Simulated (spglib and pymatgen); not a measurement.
Space group P6₃/mcm (No. 193); a = 6.023 Å, b = 6.023 Å, c = 12.417 Å, α = 90.00°, β = 90.00°, γ = 120.00°

| atom | site | symmetry | x | y | z |
|---|---|---|---|---|---|
| K | 6g | m2m | 0.3119 | 0.3119 | 0.2500 |
| K | 2b | -3.m | 0.0000 | 0.0000 | 0.0000 |
| Pb | 4d | 3.2 | 0.3333 | 0.6667 | 0.0000 |
| O | 12k | ..m | 0.6140 | 0.6140 | 0.1001 |

Task: List all atoms of the conventional cell.

Result: 24 atoms, in fractional coordinates:

```json
[
 {"atom": "K", "x": "0.0000", "y": "0.3119", "z": "0.7500"},
 {"atom": "K", "x": "0.0000", "y": "0.6881", "z": "0.2500"},
 {"atom": "K", "x": "0.3119", "y": "0.0000", "z": "0.7500"},
 {"atom": "K", "x": "0.3119", "y": "0.3119", "z": "0.2500"},
 {"atom": "K", "x": "0.6881", "y": "0.0000", "z": "0.2500"},
 {"atom": "K", "x": "0.6881", "y": "0.6881", "z": "0.7500"},
 {"atom": "K", "x": "0.0000", "y": "0.0000", "z": "0.0000"},
 {"atom": "K", "x": "0.0000", "y": "0.0000", "z": "0.5000"},
 {"atom": "Pb", "x": "0.3333", "y": "0.6667", "z": "0.0000"},
 {"atom": "Pb", "x": "0.3333", "y": "0.6667", "z": "0.5000"},
 {"atom": "Pb", "x": "0.6667", "y": "0.3333", "z": "0.0000"},
 {"atom": "Pb", "x": "0.6667", "y": "0.3333", "z": "0.5000"},
 {"atom": "O", "x": "0.0000", "y": "0.3860", "z": "0.1001"},
 {"atom": "O", "x": "0.0000", "y": "0.3860", "z": "0.3999"},
 {"atom": "O", "x": "0.0000", "y": "0.6140", "z": "0.6001"},
 {"atom": "O", "x": "0.0000", "y": "0.6140", "z": "0.8999"},
 {"atom": "O", "x": "0.3860", "y": "0.0000", "z": "0.1001"},
 {"atom": "O", "x": "0.3860", "y": "0.0000", "z": "0.3999"},
 {"atom": "O", "x": "0.3860", "y": "0.3860", "z": "0.6001"},
 {"atom": "O", "x": "0.3860", "y": "0.3860", "z": "0.8999"},
 {"atom": "O", "x": "0.6140", "y": "0.0000", "z": "0.6001"},
 {"atom": "O", "x": "0.6140", "y": "0.0000", "z": "0.8999"},
 {"atom": "O", "x": "0.6140", "y": "0.6140", "z": "0.1001"},
 {"atom": "O", "x": "0.6140", "y": "0.6140", "z": "0.3999"}
]
```

The structure is the DFT-relaxed one (GGA, GGA+U or r2SCAN) of Materials Project entry mp-561277. Worked out with spglib and pymatgen to 0.01 Å.
